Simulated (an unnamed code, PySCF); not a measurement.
Gas-phase reaction in SMILES: CC(C)=O [propan-2-one] + 4 [H][H] (H2) → 3 C (CH4) + O (H2O)
Each molecule is optimised on its own at B3LYP-D3(BJ)/def2-TZVP (unnamed code).

Quantity: energy of full hydrogenation (enthalpy at 298 K, with B3LYP-D3(BJ) rigid-rotor harmonic-oscillator terms from PySCF), in kJ/mol. Valence correlation only, unless marked. Spin-orbit coupling is left out. Non-relativistic. CBS(X,Y): correlation extrapolated as X^-3; Hartree-Fock from the larger set. [CCSD(T)-MP2]/basis is that difference in the basis named.

RI-MP2/CBS(cc-pVTZ,cc-pVQZ)+[CCSD(T)-MP2]/cc-pVTZ (unnamed code) gives -250.4 kJ/mol.

Q: Another calculation gave -255.2 kJ/mol. Which level was it?
(A) TPSSh/def2-TZVPD (PySCF)
(B) B97M-V/def2-TZVPD (unnamed code)
(C) HF/def2-TZVPD (PySCF)
(D) wB97M-V/def2-TZVPD (unnamed code)

A: B, B97M-V/def2-TZVPD (unnamed code). The others give -244.5 (wB97M-V), -269.6 (HF), -227.3 (TPSSh) kJ/mol.
